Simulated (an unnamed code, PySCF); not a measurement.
The pair A = PH3 (SMILES P) (first 4 atoms), B = CH3NO (SMILES NC=O); geometry from B3LYP-D3(BJ)/def2-TZVP.
(charge 0, multiplicity 1):
```xyz
10

P     -0.4628    -0.2647    -0.3723
H      0.8682     0.1849    -0.5212
H     -0.7197    -0.3456    -1.7664
H     -1.0091     1.0297    -0.2239
N     -0.3023    -1.1568     3.0355
C      0.2688     0.0430     3.2816
O      0.5011     0.8879     2.4421
H     -0.5643    -1.3903     2.0871
H     -0.4675    -1.8136     3.7771
H      0.5127     0.1906     4.3494
```

Frozen-core correlation. CBS: X⁻³ extrapolation of the correlation energy, Hartree–Fock from the larger set. MP2 and its Hartree–Fock in aug-cc-pV(T+d)Z are density fitted.

Programs: unnamed code; PySCF for the dispersion terms. Values without a source in brackets are computed.

The monomers are drawn apart, rigid, along the line of their centres of mass. Counterpoise-corrected interaction energies (kcal/mol):

| level | R = 4.465 Å | R = 5.548 Å |
|---|---|---|
| PBE/def2-TZVPPD | -1.4916 | -0.5402 |
| PBE-D3(BJ)/def2-TZVPPD | -1.9673 | -0.6864 |
| wB97M-V/def2-TZVPPD | -1.7179 | -0.6254 |
| MP2/CBS(aug-cc-pV(D+d)Z, aug-cc-pV(T+d)Z) + ΔCCSD(T)/aug-cc-pV(D+d)Z | -1.7357 | -0.6193 |

Problem. R is the distance of the centres of mass. Find the local exponent m of E ∝ R⁻ᵐ between the two points.

Solution. 
m = ln(E₁/E₂)/ln(R₂/R₁): PBE/def2-TZVPPD 4.7; PBE-D3(BJ)/def2-TZVPPD 4.9; wB97M-V/def2-TZVPPD 4.7; MP2/CBS(aug-cc-pV(D+d)Z, aug-cc-pV(T+d)Z) + ΔCCSD(T)/aug-cc-pV(D+d)Z 4.7. For scale, two fixed dipoles give m = 3, dipole and quadrupole 4, quadrupoles 5, and dispersion or dipole-induced dipole 6 at long range; at these distances several terms mix, and what is left of overlap and damping shifts m, so it need not match one of them.
